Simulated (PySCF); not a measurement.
Gas-phase reaction: GeF2 + 4 Cl = GeCl4 + F2

Method: PySCF energies plus ideal-gas RRHO corrections (1 bar). † marks an energy on the PBE0/def2-TZVP geometry and frequencies; other levels use their own. MP2 and CCSD(T) freeze the core. Open shells (unrestricted): Cl (multiplicity 2, electronic degeneracy 6); the rest are closed-shell singlets. Spin-orbit splitting is ignored; it lowers the true energy and changes the entropy of Cl. Ge: all electrons, no relativistic terms. MP2 isn't extrapolated to the basis-set limit; its ΔH°(298 K) is -417.7 kJ in def2-SVP and -497.5 kJ in def2-TZVPP. CCSD(T) isn't extrapolated to the basis-set limit; its ΔH°(298 K) is -388.3 kJ in def2-SVP and -450.0 kJ in def2-TZVPP. The harmonic model lacks anharmonicity and excited electronic states, which grow with temperature; levels with a mode under 35 cm⁻¹ are left out.

```json
[
 {"level": "CCSD(T)/def2-TZVPP†", "ΔE electronic, kJ": "-455", "ΔH°(298 K), kJ": "-450", "ΔS°(298 K), J/K": "-393", "ΔG°(1800 K), kJ": "258"},
 {"level": "HF/def2-TZVP†", "ΔE electronic, kJ": "-128", "ΔH°(298 K), kJ": "-123", "ΔS°(298 K), J/K": "-393", "ΔG°(1800 K), kJ": "585"},
 {"level": "MP2/def2-SVP†", "ΔE electronic, kJ": "-423", "ΔH°(298 K), kJ": "-418", "ΔS°(298 K), J/K": "-393", "ΔG°(1800 K), kJ": "290"},
 {"level": "PBE/def2-SVP", "ΔE electronic, kJ": "-532", "ΔH°(298 K), kJ": "-527", "ΔS°(298 K), J/K": "-390", "ΔG°(1800 K), kJ": "173"},
 {"level": "PBE0/def2-QZVP†", "ΔE electronic, kJ": "-479", "ΔH°(298 K), kJ": "-473", "ΔS°(298 K), J/K": "-393", "ΔG°(1800 K), kJ": "234"}
]
```
ΔH° is lowest at PBE/def2-SVP and highest at HF/def2-TZVP†. No reference value is set beside these.
